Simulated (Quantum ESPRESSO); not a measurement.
```xyz
10
Lattice="0.0000 4.6297 4.4922 4.6297 0.0000 4.4922 4.6297 4.6297 0.0000" Properties=species:S:1:pos:R:3 pbc="T T T"
K      2.3148     2.3148     2.2461
K      6.9445     6.9445     6.7383
K      4.6297     4.6297     4.4922
As     0.0000     0.0000     0.0000
F      4.6297     4.6297     2.0382
F      4.6297     4.6297     6.9461
F      2.0790     4.6297     4.4922
F      7.1804     4.6297     4.4922
F      4.6297     2.0790     4.4922
F      4.6297     7.1804     4.4922
```
The cell was made here from a computed Materials Project entry: strained by -2 % along the cube axis and by +1 % across it, atoms relaxed (PBE without dispersion, pw.x of a modified build of Quantum ESPRESSO, symmetry kept). The parent is K3AsF6 in Fm-3m; whether this form has been observed was not checked. Stability against distortions was not tested.

A lattice sum over point charges, one formal value an element (K +1, As +3, F -1), with no Sternheimer factor, costs far less than a self-consistent run. Taken along the main axis of each site's self-consistent tensor, it gives:

| site | V along that axis, point charges (a.u.) |
|---|---|
| K2 (atom 3) | -0.004 |
| As (atom 4) | -0.004 |
| F1 (atoms 5, 6) | 0.093 |
| F2 (atoms 7, 8, 9, 10) | 0.083 |

### Question
How do the values of a PBE PAW density (pw.x of Quantum ESPRESSO, JTH datasets) with the all-electron reconstruction of Petrilli and co-workers compare?

### Answer
| site | Vzz, PAW (a.u.) | PAW over point charges |
|---|---|---|
| K2 | -0.125 | 31 |
| As | -0.145 | 33 |
| F1 | 0.647 | 7.0 |
| F2 | 0.674 | 8.1 |
  Cores are frozen. Against all-electron runs on small test molecules, this scheme's |Vzz| missed by +10 % on K, −8 % on As, −6 to +4 % (−29 % in KF) on F.
